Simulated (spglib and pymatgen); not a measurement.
The cell below is in an arbitrary setting: basis, origin, orientation and order of atoms are not standard.

```cif
data_Cl12Nb4O4
_chemical_formula_sum 'Cl12 Nb4 O4'
_space_group_name_H-M_alt 'P 1'
_space_group_IT_number 1
_cell_length_a 11.89001
_cell_length_b 16.34943
_cell_length_c 15.87019
_cell_angle_alpha 90.000
_cell_angle_beta 131.865
_cell_angle_gamma 43.344
loop_
_space_group_symop_operation_xyz
  'x, y, z'
loop_
_atom_site_label
_atom_site_type_symbol
_atom_site_fract_x
_atom_site_fract_y
_atom_site_fract_z
_atom_site_occupancy
Cl1 Cl 0.56408 0.59551 0.49199 1
Cl2 Cl 0.82093 0.85550 0.30244 1
Cl3 Cl 0.37160 0.29547 0.29203 1
Cl4 Cl 0.01042 0.14917 0.71516 1
Cl5 Cl 0.56408 0.59551 0.06138 1
Cl6 Cl 0.23282 0.43425 0.49947 1
Cl7 Cl 0.82093 0.85550 0.50778 1
Cl8 Cl 0.37160 0.29547 0.06886 1
Cl9 Cl 0.23282 0.43425 0.72264 1
Cl10 Cl 0.01042 0.14917 0.28455 1
Cl11 Cl 0.97387 0.17636 0.48158 1
Cl12 Cl 0.56319 0.58704 0.27624 1
Nb1 Nb 0.45457 0.16292 0.22193 1
Nb2 Nb 0.95153 0.66596 0.47041 1
Nb3 Nb 0.88641 0.32276 0.56209 1
Nb4 Nb 0.88641 0.32276 0.31361 1
O1 O 0.01491 0.14587 0.00210 1
O2 O 0.79983 0.86605 0.00720 1
O3 O 0.79983 0.86605 0.78192 1
O4 O 0.56435 0.59643 0.77682 1
```

Task: Determine the space group and list the independent atoms.

Result: Tetragonal, point group -42m, Pearson symbol tP20; the primitive cell holds 20 atoms. Sites, in one of the equivalent choices of origin:

Space group P-42₁m (No. 113); a = b = 11.2219 Å, c = 3.9295 Å, α = β = γ = 90.00°

```
atom  site  symmetry       x       y       z
----  ----  --------  ------  ------  ------
Nb      4e       ..m  0.1242  0.6242  0.2958
Cl      4e       ..m  0.1027  0.3973  0.2369
Cl      8f         1  0.1731  0.1037  0.7537
O       4e       ..m  0.3874  0.1126  0.2475
```

Coordinates from mp-556422 of the Materials Project (computed, not measured). Analysis: spglib and pymatgen, 0.01 Å.
